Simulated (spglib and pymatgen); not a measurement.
Simulated powder pattern, Cu Kα, λ = 1.54184 Å (kinematic, ideal powder, no thermal factors, no anomalous dispersion; the 14 strongest lines at most, above 1 %, up to 2θ = 90°):

| 2θ (°) | I/Imax (%) |
|---|---|
| 14.74 | 25 |
| 20.09 | 22 |
| 23.45 | 17 |
| 28.52 | 17 |
| 28.82 | 20 |
| 29.73 | 51 |
| 29.88 | 100 |
| 30.93 | 58 |
| 36.74 | 31 |
| 37.31 | 17 |
| 40.67 | 37 |
| 45.89 | 23 |
| 46.26 | 18 |
| 48.16 | 24 |

Task: Pick the candidate that matches the pattern.
A) Rb2NaInBr6, Fm-3m (No. 225), a = b = c = 11.2479 Å, α = β = γ = 90.00°
B) Rb2Na3InO4, Pnnm (No. 58), a = 9.7840 Å, b = 9.9087 Å, c = 7.5583 Å, α = β = γ = 90.00°
C) Na3In2(PO4)3, C2/c (No. 15), a = 12.6256 Å, b = 12.9792 Å, c = 6.7058 Å, α = γ = 90.00°, β = 114.36°
D) Rb3NaPbO4, P2₁/c (No. 14), a = 11.1731 Å, b = 6.7805 Å, c = 11.2917 Å, α = γ = 90.00°, β = 111.65°

Result: B, Rb2Na3InO4, Pnnm (No. 58), a = 9.7840 Å, b = 9.9087 Å, c = 7.5583 Å, α = β = γ = 90.00°

Other candidates: Na3In2(PO4)3, DFT-relaxed, Materials Project mp-17349; Rb3NaPbO4, DFT-relaxed, Materials Project mp-554584; Rb2NaInBr6, DFT-relaxed, Materials Project mp-1114017.

Structure: Materials Project mp-504851, relaxed with DFT. Worked out with spglib and pymatgen to 0.01 Å.
